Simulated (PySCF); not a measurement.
Gas-phase reaction: 3 GeH2 + S ⇌ GeS + Ge2H6

Computed with PySCF and rigid-rotor harmonic-oscillator thermochemistry at 1 bar. † marks an energy on the PBE0/def2-TZVP geometry and frequencies; other levels use their own. MP2 and CCSD(T) freeze the core. 6-31G* has spherical d functions here. Open shells (unrestricted): S (multiplicity 3); the rest are closed-shell singlets. Spin-orbit splitting is ignored; it lowers the true energy and changes the entropy of S. B3LYP is the form with VWN-RPA correlation. Ge: all electrons, no relativistic terms. GeH2: computed as isolated molecules; such fragments, hydroxides, amides, oligomers or adducts are transient or little studied in the gas. MP2 isn't extrapolated to the basis-set limit. CCSD(T) isn't extrapolated to the basis-set limit. Warning, large T1 diagnostic: GeS (CCSD(T)/def2-SVP†).

| level | ΔH°(298 K), kJ |
|---|---|
| B3LYP/6-31G* | -712 |
| BLYP/def2-TZVP† | -713 |
| CCSD(T)/def2-SVP† | [?] |
| HF/def2-TZVP† | -579 |
| MP2/def2-SVP† | [?] |
| PBE/def2-TZVP† | -788 |
| PBE0/def2-QZVP† | -782 |
| PBE0/def2-SVP† | [?] |
| PBE0/def2-TZVP | [?] |
| LDA/def2-TZVP† | -911 |

Complete the blanks.


- CCSD(T)/def2-SVP†, ΔH°(298 K), kJ: -731
- MP2/def2-SVP†, ΔH°(298 K), kJ: -784
- PBE0/def2-SVP†, ΔH°(298 K), kJ: -784
- PBE0/def2-TZVP, ΔH°(298 K), kJ: -782
